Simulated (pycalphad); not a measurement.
Computed with pycalphad from the COST 507 light-alloy database (1999), at 1 atm. These are 1990s assessments: newer ones move some temperatures and phases. Phase fractions are per mole of atoms.

Q: Give the equilibrium state of W-12.53Al (wt.%) at 1327 °C.

A: AL7W3, fraction 0.623, with 25.5 Al wt.%; bcc, fraction 0.377, with 2.6 Al wt.%.

Q: Give the equilibrium state of W-12.53Al (wt.%) at 2427 °C.

A: liquid, fraction 0.744, with 21.1 Al wt.%; bcc, fraction 0.256, with 0.84 Al wt.%.

Database names, with the compositions (at.%) that they take in these runs: AL7W3: Al 70 W 30.
